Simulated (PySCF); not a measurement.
Gas-phase reaction: Sn(OH)2 + O3 ⇌ SnO + 2 HO2

Computed with PySCF and rigid-rotor harmonic-oscillator thermochemistry at 1 bar. † marks an energy on the PBE0/def2-TZVP geometry and frequencies; other levels use their own. MP2 and CCSD(T) freeze the core. Open shells (unrestricted): HO2 (multiplicity 2); the rest are closed-shell singlets. Sn: scalar-relativistic def2 core potential, no spin-orbit coupling. Sn(OH)2: computed as isolated molecules; such fragments, hydroxides, amides, oligomers or adducts are transient or little studied in the gas. MP2 isn't extrapolated to the basis-set limit; its ΔH°(298 K) is 306.2 kJ in def2-SVP and 346.6 kJ in def2-TZVPP. CCSD(T) isn't extrapolated to the basis-set limit; its ΔH°(298 K) is 231.3 kJ in def2-SVP and 264.8 kJ in def2-TZVPP. The harmonic model lacks anharmonicity and excited electronic states, which grow with temperature; levels with a mode under 35 cm⁻¹ are left out. Strong static correlation: O3. Internal rotation in Sn(OH)2 is treated as a harmonic vibration of one conformer, which makes the entropy rough. Warning, large T1 diagnostic: O3, SnO (CCSD(T)/def2-SVP†).

```
level               ΔE electronic, kJ  ΔH°(298 K), kJ  ΔS°(298 K), J/K  ΔG°(2000 K), kJ
------------------  -----------------  --------------  ---------------  ---------------
BLYP/def2-TZVP†                   251             248              157              -37
CCSD(T)/def2-SVP†                 234             231              157              -54
M06-2X/def2-TZVP†                 264             262              157              -24
MP2/def2-TZVPP†                   349             347              157               62
PBE/def2-TZVP†                    278             275              157              -10
PBE0/def2-QZVP†                   248             245              157              -40
PBE0/def2-TZVP                    245             243              157              -42
r2SCAN/def2-TZVP†                 267             264              157              -21
LDA/def2-TZVP†                    348             345              157               60
ωB97M-V/def2-TZVP†                255             252              157              -33
```
ΔH° is lowest at CCSD(T)/def2-SVP† and highest at MP2/def2-TZVPP†. No reference value is set beside these.
